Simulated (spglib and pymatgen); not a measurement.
```cif
data_Al9FeMg3Si5
_chemical_formula_sum 'Mg3 Al9 Fe1 Si5'
_space_group_name_H-M_alt 'P-62m'
_space_group_IT_number 189
_space_group_name_Hall 'P -6 -2'
_cell_length_a 6.63448
_cell_length_b 6.63448
_cell_length_c 7.86912
_cell_angle_alpha 90.000
_cell_angle_beta 90.000
_cell_angle_gamma 120.000
loop_
_atom_site_label
_atom_site_type_symbol
_atom_site_symmetry_multiplicity
_atom_site_Wyckoff_symbol
_atom_site_fract_x
_atom_site_fract_y
_atom_site_fract_z
_atom_site_occupancy
Mg1 Mg 3 g 0.58172 0.58172 0.50000 1
Al1 Al 3 f 0.00000 0.37616 0.00000 1
Al2 Al 6 i 0.24933 0.24933 0.22304 1
Fe1 Fe 1 a 0.00000 0.00000 0.00000 1
Si1 Si 4 h 0.33333 0.66667 0.23790 1
Si2 Si 1 b 0.00000 0.00000 0.50000 1
```

Task: Do the factor-group analysis of the Γ-point phonons.

Result: Point group -6m2, 18 atoms in the primitive cell, 54 modes. Γ = 5A1' + 4A2' + 11E' + 2A1'' + 7A2'' + 7E''. Acoustic: E' + A2''. IR active: 10E' + 6A2''. Raman active: 5A1' + 10E' + 7E''. Silent: 4A2' + 2A1''. (Labels as in phonopy's character tables, standard setting.)

Task: State what symmetry allows for the dielectric, piezoelectric and elastic tensors.

Result: 
| Property | Result |
|---|---|
| Point group | -6m2 |
| Centre of inversion | no |
| Chiral (Sohncke) group | no |
| Spontaneous polarisation | forbidden |
| Dielectric tensor | 2 independent; non-zero ε11, ε22, ε33 |
| Piezoelectric tensor | 1 independent; non-zero d11, d12, d26 |
| Elastic tensor | 5 independent; non-zero C11, C12, C13, C22, C23, C33, C44, C55, C66 |

(Cartesian frame: a along x, b in the xy plane; Voigt indices.)

Structure: Materials Project mp-7062, relaxed with DFT. Worked out with spglib and pymatgen to 0.01 Å.
